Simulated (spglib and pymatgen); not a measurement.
# CaNi3 structure problem

```cif
data_Ca9Ni27
_chemical_formula_sum 'Ca9 Ni27'
_space_group_name_H-M_alt 'R-3m :H'
_space_group_IT_number 166
_space_group_name_Hall '-R 3 2"'
_cell_length_a 4.97714
_cell_length_b 4.97714
_cell_length_c 23.99118
_cell_angle_alpha 90.000
_cell_angle_beta 90.000
_cell_angle_gamma 120.000
loop_
_atom_site_label
_atom_site_type_symbol
_atom_site_symmetry_multiplicity
_atom_site_Wyckoff_symbol
_atom_site_fract_x
_atom_site_fract_y
_atom_site_fract_z
_atom_site_occupancy
Ca1 Ca 6 c 0.00000 0.00000 0.14030 1
Ca2 Ca 3 a 0.00000 0.00000 0.00000 1
Ni1 Ni 18 h 0.00164 0.50082 0.08101 1
Ni2 Ni 6 c 0.00000 0.00000 0.33253 1
Ni3 Ni 3 b 0.00000 0.00000 0.50000 1
```

Q: List the strongest reflections for Mo Kα radiation (λ = 0.71073 Å).

A: Simulated powder pattern, Mo Kα, λ = 0.71073 Å (kinematic, ideal powder, no thermal factors, no anomalous dispersion; the 30 strongest lines at most, above 1 %, up to 2θ = 45°):

| 2θ (°) | I/Imax (%) | hkl |
|---|---|---|
| 5.09 | 5.7 | (0003) |
| 9.61 | 38 | (1 0 -1 1) |
| 10.20 | 5.6 | (0006) |
| 15.22 | 8.2 | (1 0 -1 7) |
| 16.42 | 17 | (1 1 -2 0) |
| 16.60 | 14 | (0 1 -1 8) |
| 19.06 | 29 | (0 2 -2 1) |
| 19.29 | 16 | (2 0 -2 2) |
| 19.37 | 100 | (1 1 -2 6) |
| 20.18 | 11 | (0 2 -2 4) |
| 20.48 | 29 | (0 0 0 12) |
| 20.83 | 46 | (2 0 -2 5) |
| 21.04 | 18 | (0 1 -1 11) |
| 22.46 | 25 | (0 2 -2 7) |
| 22.53 | 5.1 | (1 1 -2 9) |
| 23.43 | 3.2 | (2 0 -2 8) |
| 24.18 | 4.4 | (1 0 -1 13) |
| 25.26 | 5.8 | (2 1 -3 1) |
| 28.75 | 5.4 | (1 2 -3 8) |
| 29.37 | 8.4 | (0 2 -2 13) |
| 30.47 | 24 | (0 3 -3 6)+(3 0 -3 6) |
| 30.73 | 9.8 | (2 0 -2 14)+(0 1 -1 17) |
| 31.60 | 9.2 | (1 2 -3 11) |
| 33.19 | 26 | (2 2 -4 0) |
| 35.03 | 8.3 | (2 0 -2 17)+(1 2 -3 14) |
| 35.21 | 6.7 | (1 1 -2 18) |
| 38.07 | 7.8 | (0 2 -2 19) |
| 39.31 | 19 | (2 2 -4 12) |
| 39.51 | 5.3 | (0 4 -4 5) |
| 39.63 | 4.1 | (3 1 -4 11) |

Structure: Materials Project mp-1102167, relaxed with DFT. Analysis: spglib and pymatgen, 0.01 Å.
